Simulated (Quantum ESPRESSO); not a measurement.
Quantum ESPRESSO run on Bi (P-1, 2 atoms in the cell): self-consistent single point.

Computed with PBE, PseudoDojo standard norm-conserving (PBE) pseudopotentials (plane waves; Quantum ESPRESSO).

The change in words: atoms moved at random. Reference geometry:
```yaml
crystal:
  lattice:
    - [4.16582, -2.27500, 0.00000]
    - [4.16582, 2.27500, 0.00000]
    - [2.92342, 0.00000, 3.73943]
  atoms:
    - { symbol: Bi, position: [0.23400, 0.23400, 0.23400] }
    - { symbol: Bi, position: [0.76600, 0.76600, 0.76600] }
```

Reference input (self-consistent single point, DFT, PBE, plane waves, PseudoDojo standard norm-conserving (PBE) pseudopotentials): ecutwfc = 70 Ry; occupations = smearing; smearing = fd; degauss = 0.0073499 Ry; potentials = {Bi: Bi.upf}; K_POINTS = automatic 6 6 6 0 0 0; conv_thr = 1e-10 Ry; mixing_beta = 0.3. This run's input differs from it in these lines:

```diff
@@ -24,8 +24,8 @@
 CELL_PARAMETERS {angstrom}
-   4.165819581    -2.275000001    -0.000000000
-   4.165819581     2.275000001    -0.000000000
-   2.923416999     0.000000000     3.739426538
+   4.165820000    -2.275000000     0.000000000
+   4.165820000     2.275000000     0.000000000
+   2.923417000     0.000000000     3.739427000
 ATOMIC_POSITIONS {alat}
-Bi    0.554863342    0.000000000    0.184350098
-Bi    1.816347522    0.000000000    0.603470834
+Bi    0.556596305   -0.004111881    0.187632169
+Bi    1.814614552    0.004111881    0.600188800
 K_POINTS {automatic}
```

Output (repeated stretches shortened):

```
     Self-consistent Calculation

     iteration #  1     ecut=    70.00 Ry     beta= 0.30

     Threshold (ethr) on eigenvalues was too large:
     Diagonalizing with lowered threshold

     total energy              =    -327.20425436 Ry
     estimated scf accuracy    <       0.00577519 Ry

     iteration #  2     ecut=    70.00 Ry     beta= 0.30

     total energy              =    -327.20420110 Ry
     estimated scf accuracy    <       0.00254009 Ry

     iteration #  3     ecut=    70.00 Ry     beta= 0.30

     total energy              =    -327.20438642 Ry
     estimated scf accuracy    <       0.00010311 Ry

   [... 5 blocks of this kind left out ...]

     iteration #  9     ecut=    70.00 Ry     beta= 0.30

     total energy              =    -327.20441182 Ry
     estimated scf accuracy    <          1.9E-09 Ry

     iteration # 10     ecut=    70.00 Ry     beta= 0.30
     End of self-consistent calculation

     Number of k-points >= 100: set verbosity='high' to print the bands.

     the Fermi energy is     9.7878 ev

!    total energy              =    -327.20441182 Ry
     estimated scf accuracy    <          6.7E-11 Ry
     smearing contrib. (-TS)   =      -0.00076579 Ry
     internal energy E=F+TS    =    -327.20364603 Ry

     convergence has been achieved in  10 iterations

     Forces acting on atoms (cartesian axes, Ry/au):

     atom    1 type  1   force =     0.00003003    0.00302461   -0.00202461
     atom    2 type  1   force =    -0.00003003   -0.00302461    0.00202461

     Total force =     0.005147     Total SCF correction =     0.000026

          total   stress  (Ry/bohr**3)                   (kbar)     P=       13.36
   0.00010381   0.00002549  -0.00002025           15.27        3.75       -2.98
   0.00002549   0.00007971   0.00002752            3.75       11.73        4.05
  -0.00002025   0.00002752   0.00008897           -2.98        4.05       13.09

   JOB DONE.
```

The run converged in 10 iterations. Against the reference run the free energy is nearly the same (within 1 meV/atom), the pressure goes from 1.55 to 1.34 GPa and the largest force goes from 0.080 to 0.094 eV/Å. The full log also holds: “c_bands:  1 eigenvalues not converged”.

The starting cell has typed, rounded lattice constants, without a prior relaxation at this level. For this run, on top of that: atoms moved at random. Spin-orbit coupling is off.

Cost on one core of a shared machine: roughly 2 min.
